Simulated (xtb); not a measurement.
C₄H₇FO, SMILES O[C@H]1C[C@@H](F)C1. All values are semi-empirical tight-binding results from xtb (GFN2-xTB unless named), good for trends rather than for accurate numbers. Geometry: GFN2-xTB. The structure was generated by enumeration; whether it is a known compound was not checked. One conformer was computed; it need not be the lowest.

Optimised geometry:

Bonds (Å): O1–C2 1.398, O1–H7 0.963, C2–C3 1.538, C2–C6 1.547, C2–H8 1.098, C3–C4 1.531, C3–H9 1.086, C3–H10 1.087, C4–F5 1.372, C4–C6 1.532, C4–H11 1.093, C6–H12 1.088, C6–H13 1.087. Angles (°): C2–O1–H7 109.5, O1–C2–C3 113.3, O1–C2–C6 117.3, O1–C2–H8 110.9, C3–C2–C6 89.2, C3–C2–H8 112.5, C6–C2–H8 112.0, C2–C3–C4 89.0, C2–C3–H9 117.3, C2–C3–H10 110.4, C4–C3–H9 117.3, C4–C3–H10 111.4, H9–C3–H10 110.0, C3–C4–F5 115.3, C3–C4–C6 90.0, C3–C4–H11 114.9, F5–C4–C6 115.1, F5–C4–H11 106.5, C6–C4–H11 114.9, C2–C6–C4 88.7, C2–C6–H12 111.2, C2–C6–H13 117.5, C4–C6–H12 110.8, C4–C6–H13 117.0, H12–C6–H13 110.1.

Computed properties:
```
Property                                       Result
--------------------------------------  -------------
orbital gap                                  11.56 eV
dipole moment                                  3.18 D
zero-point energy                       65.7 kcal/mol
G − E(el) at 298.15 K (modified RRHO)   47.2 kcal/mol
static polarisability (D4 model)           51.5 bohr³
solvation energy, GFN2-xTB/ALPB(water)  -6.3 kcal/mol
solvation energy, GFN2-xTB/ALPB(thf)    -8.0 kcal/mol
```

Computed IR lines (harmonic; lines under 4 % of the strongest left out, lines within 3 cm⁻¹ merged):
ν (cm⁻¹): 276 (vs), 343 (m), 403 (w), 423 (w), 866 (w), 954 (w), 1019 (m), 1055 (s), 1098 (w), 1157 (m), 1180 (w), 1203 (m), 1218 (m), 1242 (m), 1268 (s), 1313 (m), 1345 (w), 1439 (w), 2875 (s), 2947 (m), 3020 (m), 3030 (w), 3036 (m), 3044 (w), 3549 (w) (against the strongest line: vs over 80 %, s over 45 %, m over 15 %, w over 4 %, vw less)

Computed atomic charges and the Wiberg bond orders between heavy atoms:
charges (e) O1 -0.43, C2 0.12, C3 -0.08, C4 0.14, F5 -0.25, C6 -0.09, H7 0.29, H8 0.01, H9 0.05, H10 0.08, H11 0.04, H12 0.07, H13 0.04. Bond orders O1–C2 1.01, C2–C3 0.99, C3–C4 0.99, C4–F5 0.93, C2–C6 0.97, C4–C6 0.99.
